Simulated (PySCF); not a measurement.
Gas-phase reaction: borazine + 3 H = 3 B + 3 NH3

Computed with PySCF (xtb for GFN2) and rigid-rotor harmonic-oscillator thermochemistry at 1 bar. † marks an energy on the PBE0/def2-TZVP geometry and frequencies; other levels use their own. MP2 and CCSD(T) freeze the core. Open shells (unrestricted): H (multiplicity 2), B (multiplicity 2, electronic degeneracy 6); the rest are closed-shell singlets. GFN2 has no spin-polarisation term. Spin-orbit splitting is ignored; it lowers the true energy and changes the entropy of B. MP2 isn't extrapolated to the basis-set limit; its ΔH°(298 K) is 1617.1 kJ in def2-SVP and 1508.6 kJ in def2-TZVPP. CCSD(T) isn't extrapolated to the basis-set limit. The harmonic model lacks anharmonicity and excited electronic states, which grow with temperature; levels with a mode under 35 cm⁻¹ are left out.

```csv
level,"ΔE electronic, kJ","ΔH°(298 K), kJ","ΔS°(298 K), J/K","ΔG°(1600 K), kJ"
CCSD(T)/def2-SVP†,1442,1482,406,870
GFN2-xTB,2014,2056,403,1455
M06-2X/def2-TZVP†,1478,1518,406,905
MP2/def2-SVP†,1577,1617,406,1005
MP2/def2-TZVPP†,1469,1509,406,896
PBE/def2-TZVP†,1487,1527,406,915
PBE0/def2-SVP†,1592,1632,406,1020
PBE0/def2-TZVP,1482,1522,406,909
```
ΔH° is lowest at CCSD(T)/def2-SVP† and highest at GFN2-xTB. No reference value is set beside these.
